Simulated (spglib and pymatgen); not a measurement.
# Hf2Ni: a form to analyse

```cif
data_Hf8Ni4
_chemical_formula_sum 'Hf8 Ni4'
_space_group_name_H-M_alt 'I4/mcm'
_space_group_IT_number 140
_space_group_name_Hall '-I 4 2c'
_cell_length_a 6.35574
_cell_length_b 6.35574
_cell_length_c 5.23608
_cell_angle_alpha 90.000
_cell_angle_beta 90.000
_cell_angle_gamma 90.000
loop_
_atom_site_label
_atom_site_type_symbol
_atom_site_symmetry_multiplicity
_atom_site_Wyckoff_symbol
_atom_site_fract_x
_atom_site_fract_y
_atom_site_fract_z
_atom_site_occupancy
Hf1 Hf 8 h 0.33439 0.16561 0.00000 1
Ni1 Ni 4 a 0.00000 0.00000 0.25000 1
```

Q: Compute the powder pattern for Cu Kα radiation (λ = 1.54184 Å).

A: Simulated powder pattern, Cu Kα, λ = 1.54184 Å (kinematic, ideal powder, no thermal factors, no anomalous dispersion; the 30 strongest lines at most, above 1 %, up to 2θ = 90°):

```
2θ (°)  d (Å)  I/Imax (%)    hkl
------  -----  ----------  -----
28.08   3.178         7.6  (200)
34.25   2.618          17  (002)
35.95   2.498         100  (211)
39.85   2.262          13  (112)
40.13   2.247         5.8  (220)
44.86   2.021          21  (202)
45.11   2.010          22  (310)
57.84   1.594         5.2  (312)
58.05   1.589         1.4  (400)
61.94   1.498         6.5  (330)
62.44   1.487          21  (213)
62.84   1.479          20  (411)
65.70   1.421         2.8  (420)
69.16   1.358         6.5  (402)
72.16   1.309         4.1  (004)
72.73   1.300          16  (332)
79.13   1.210         1.0  (204)
83.71   1.155         9.0  (413)
84.07   1.151         9.8  (521)
85.93   1.131         1.2  (224)
86.47   1.125         2.5  (512)
89.31   1.097         6.5  (314)
```

Coordinates from mp-861 of the Materials Project (computed, not measured). Analysis: spglib and pymatgen, 0.01 Å.
